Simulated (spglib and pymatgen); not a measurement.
**Y₃Tl₅: one structure**

This cell was written in a non-standard basis with a shifted origin.

```
Y3Tl5
1.0
    4.99679     4.06659     0.00000
    4.99679    -4.06659    10.50658
    4.99679    -4.06659     0.00000
Tl Y
10 6
Direct
  0.14417   0.87387   0.84951
  0.44294   0.66261   0.76200
  0.37602   0.66261   0.26960
  0.75417   0.95135   0.16203
  0.14417   0.45135   0.27203
  0.45540   0.16261   0.24954
  0.52232   0.16261   0.74194
  0.75417   0.37387   0.73951
  0.96300   0.16261   0.18262
  0.93534   0.66261   0.82892
  0.65346   0.41261   0.21006
  0.06645   0.16261   0.63849
  0.65346   0.91261   0.71006
  0.24488   0.91261   0.30148
  0.24488   0.41261   0.80148
  0.83189   0.66261   0.37305
```

Task: Reduce this cell to its standard setting and name the space group.

Result: Orthorhombic, point group mmm, Pearson symbol oS32; the primitive cell holds 16 atoms. Sites, in one of the equivalent choices of origin:

Space group Cmcm (No. 63); a = 9.994 Å, b = 8.133 Å, c = 10.507 Å, α = β = γ = 90.00°

| atom | site | symmetry | x | y | z |
|---|---|---|---|---|---|
| Y | 8e | 2.. | 0.2043 | 0.0000 | 0.0000 |
| Y | 4c | m2m | 0.0000 | 0.6173 | 0.2500 |
| Tl | 8g | ..m | 0.2203 | 0.2935 | 0.2500 |
| Tl | 4c | m2m | 0.0000 | 0.0062 | 0.2500 |
| Tl | 8f | m.. | 0.0000 | 0.3050 | 0.0387 |

Coordinates from mp-1207757 of the Materials Project (computed, not measured). By spglib and pymatgen, symprec 0.01 Å.
